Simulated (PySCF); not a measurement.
Gas-phase reaction: CH3NH2 + C2H2 (acetylene) → HNC + 2 CH3

Energies from PySCF, thermal terms from the rigid-rotor harmonic-oscillator model, ideal gas at 1 bar. † marks an energy on the PBE0/def2-TZVP geometry and frequencies; other levels use their own. CCSD(T) freezes the core. 6-31G* has spherical d functions here. Open shells (unrestricted): CH3 (multiplicity 2); the rest are closed-shell singlets. B3LYP is the form with VWN-RPA correlation. CCSD(T) isn't extrapolated to the basis-set limit; its ΔH°(298 K) is 242.2 kJ in def2-SVP and 260.2 kJ in def2-TZVPP. The harmonic model lacks anharmonicity and excited electronic states, which grow with temperature; levels with a mode under 35 cm⁻¹ are left out. Internal rotation in CH3NH2 is treated as a harmonic vibration of one conformer, which makes the entropy rough.

ΔH° and ΔS° at 298 K: B3LYP/def2-TZVP† 248 kJ, 154 J/K; CCSD(T)/def2-SVP† 242 kJ, 154 J/K; HF/6-31G* 104 kJ, 162 J/K.

Q: With the heat capacities included, give log10 K (1 bar) at 500, 600, 800, 1000, 1600 K from B3LYP/def2-TZVP†, CCSD(T)/def2-SVP†, HF/6-31G*.

A: 
```tsv
T (K)	B3LYP/def2-TZVP†	CCSD(T)/def2-SVP†	HF/6-31G*
500	-17.7	-17.1	-2.2
600	-13.4	-12.8	-0.2
800	-7.9	-7.5	2.2
1000	-4.6	-4.2	3.6
1600	0.3	0.5	5.8
```
